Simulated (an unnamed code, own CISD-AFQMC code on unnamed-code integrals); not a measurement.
C2HN, SMILES `[C-]#[N+][CH]` (excited singlet) (charge 0, multiplicity 1). This singlet is an excited state, 0.12 eV above the relaxed triplet at the level B3LYP/cc-pVTZ // PBE0-D3(BJ)/def2-TZVP (unnamed code).

Cartesian coordinates (Å):
```xyz
4

C      1.6585    -0.1331    -0.1550
N      0.4874     0.0688    -0.0180
C     -0.7408     0.4661     0.1735
H     -1.4051    -0.4018    -0.0004
```
Charge 0, multiplicity 1.

Frozen-core energies in cc-pVDZ from the unnamed code at a geometry from PBE0-D3(BJ)/def2-TZVP; the HF reference has <S^2> = 0.00 (restricted, and unstable towards unrestricted orbitals) and the T1 diagnostic is 0.019.

```tsv
level	energy (Ha)
HF	-130.61779
MP2	-130.98558
CCSD	-131.01409
CCSD(T)	-131.03176
```

Q: Estimate the energies of CCSDT, phaseless AFQMC, CISD trial (own CISD-AFQMC code on the unnamed code integrals; ±0.38 mHa) and CCSDT(Q), and give each level's difference from CCSDT(Q).

A: 
```
level                                                                             energy (Ha)  difference from CCSDT(Q) (mHa)
--------------------------------------------------------------------------------  -----------  ------------------------------
MP2                                                                                -130.98558                           48.88
CCSD                                                                               -131.01409                           20.38
CCSD(T)                                                                            -131.03176                            2.71
CCSDT                                                                              -131.03286                            1.61
phaseless AFQMC, CISD trial (own CISD-AFQMC code on the unnamed code integrals; ±0.38 mHa)   -131.03411                            0.35
CCSDT(Q)                                                                           -131.03446                            0.00
```
